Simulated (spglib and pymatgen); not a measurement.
```
CELL_PARAMETERS angstrom
      5.44756    -2.26351     0.00000
      5.44756     2.26351     0.00000
     -4.89018     0.00000    13.50853
ATOMIC_POSITIONS crystal
  Ca 0.73818 0.73818 0.72564
  Ca 0.25964 0.25964 0.27279
  Ca 0.53832 0.53832 0.88338
  Ca 0.46384 0.46384 0.11929
  Ca 0.39627 0.39627 0.57599
  Ca 0.60196 0.60196 0.42268
  Ag 0.23455 0.23455 0.89050
  Ag 0.75421 0.75421 0.11301
  Ag 0.88165 0.88165 0.95754
  Ge 0.10275 0.10275 0.57331
  Ge 0.89318 0.89318 0.42356
  Ge 0.02689 0.02689 0.72340
  Ge 0.97224 0.97224 0.27387
  Ge 0.13631 0.13631 0.04504
```

Q: Compute the reciprocal basis b1, b2, b3 (a_i·b_j = 2π δ_ij).

A: rows in 1/Å:
```
 0.5767  -1.3879   0.2088
 0.5767   1.3879   0.2088
 0.0000   0.0000   0.4651
```

Zone volume 0.7446 Å⁻³.

Q: How many irreducible k-points remain of a Γ-centred 6×6×2 mesh, with time reversal?

A: 26 of 72.

Coordinates from mp-1227088 of the Materials Project (computed, not measured). (spglib and pymatgen; tolerance 0.01 Å.)
